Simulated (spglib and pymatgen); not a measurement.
Space group P4/mmm (No. 123); a = b = 4.0962 Å, c = 6.5240 Å, α = β = γ = 90.00°

```json
[
 {"atom": "Hf", "site": "1a", "symmetry": "4/mmm", "x": "0.0000", "y": "0.0000", "z": "0.0000"},
 {"atom": "Ga", "site": "4i", "symmetry": "2mm.", "x": "0.0000", "y": "0.5000", "z": "0.3035"},
 {"atom": "Ga", "site": "1c", "symmetry": "4/mmm", "x": "0.5000", "y": "0.5000", "z": "0.0000"},
 {"atom": "Co", "site": "1b", "symmetry": "4/mmm", "x": "0.0000", "y": "0.0000", "z": "0.5000"}
]
```

Task: List all atoms of the conventional cell.

Result: 7 atoms, in fractional coordinates:

| atom | x | y | z |
|---|---|---|---|
| Hf | 0.0000 | 0.0000 | 0.0000 |
| Ga | 0.0000 | 0.5000 | 0.3035 |
| Ga | 0.0000 | 0.5000 | 0.6965 |
| Ga | 0.5000 | 0.0000 | 0.3035 |
| Ga | 0.5000 | 0.0000 | 0.6965 |
| Ga | 0.5000 | 0.5000 | 0.0000 |
| Co | 0.0000 | 0.0000 | 0.5000 |

The structure is the DFT-relaxed one (GGA, GGA+U or r2SCAN) of Materials Project entry mp-1025193. Worked out with spglib and pymatgen to 0.01 Å.
